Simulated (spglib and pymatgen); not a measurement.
```xyz
9
Lattice="3.9367 0.0000 0.0000 0.0000 3.9367 0.0000 0.0000 0.0000 7.9659" Properties=species:S:1:pos:R:3 pbc="T T T"
Eu     0.0000     0.0000     0.0000
Ta     1.9684     1.9684     2.0712
Ta     1.9684     1.9684     5.8947
O      1.9684     1.9684     3.9829
O      1.9684     1.9684     0.0000
O      0.0000     1.9684     6.1317
O      0.0000     1.9684     1.8342
O      1.9684     0.0000     6.1317
O      1.9684     0.0000     1.8342
```

Determine the space group and list the independent atoms.

Tetragonal, point group 4/mmm, Pearson symbol tP9; the primitive cell holds 9 atoms. Sites, in one of the equivalent choices of origin:

Space group P4/mmm (No. 123); a = b = 3.9367 Å, c = 7.9659 Å, α = β = γ = 90.00°

```tsv
atom	site	symmetry	x	y	z
Eu	1a	4/mmm	0.0000	0.0000	0.0000
Ta	2h	4mm	0.5000	0.5000	0.2600
O	1d	4/mmm	0.5000	0.5000	0.5000
O	1c	4/mmm	0.5000	0.5000	0.0000
O	4i	2mm.	0.0000	0.5000	0.2303
```

Coordinates from mp-20092 of the Materials Project (computed, not measured). Analysis: spglib and pymatgen, 0.01 Å.
